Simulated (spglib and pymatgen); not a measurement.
Simulated powder pattern, Fe Kα, λ = 1.93735 Å (kinematic, ideal powder, no thermal factors, no anomalous dispersion; the 14 strongest lines at most, above 1 %, up to 2θ = 90°):

| 2θ (°) | I/Imax (%) |
|---|---|
| 10.70 | 13 |
| 31.26 | 15 |
| 31.50 | 14 |
| 33.79 | 24 |
| 40.94 | 100 |
| 41.13 | 95 |
| 41.91 | 42 |
| 43.78 | 41 |
| 46.63 | 28 |
| 46.93 | 33 |
| 52.96 | 45 |
| 55.16 | 38 |
| 71.07 | 17 |
| 80.00 | 23 |

Question: Pick the candidate that matches the pattern.
(A) Sm5Ge3C, P6₃/mcm (No. 193), a = b = 8.7361 Å, c = 6.6486 Å, α = β = 90.00°, γ = 120.00°
(B) Sm2Co3Ge5, C2/c (No. 15), a = 11.2207 Å, b = 11.8373 Å, c = 5.8117 Å, α = γ = 90.00°, β = 120.08°
(C) Sm2AlGe6, C2/m (No. 12), a = 8.3691 Å, b = 8.6901 Å, c = 10.6194 Å, α = γ = 90.00°, β = 101.86°
(D) Sm2AlGe3, Pnma (No. 62), a = 6.8757 Å, b = 4.3097 Å, c = 18.0796 Å, α = β = γ = 90.00°

Answer: C, Sm2AlGe6, C2/m (No. 12), a = 8.3691 Å, b = 8.6901 Å, c = 10.6194 Å, α = γ = 90.00°, β = 101.86°

Other candidates: Sm2AlGe3, DFT-relaxed, Materials Project mp-568449; Sm2Co3Ge5, DFT-relaxed, Materials Project mp-1190439; Sm5Ge3C, DFT-relaxed, Materials Project mp-1188536.

Coordinates from mp-1005753 of the Materials Project (computed, not measured). Worked out with spglib and pymatgen to 0.01 Å.
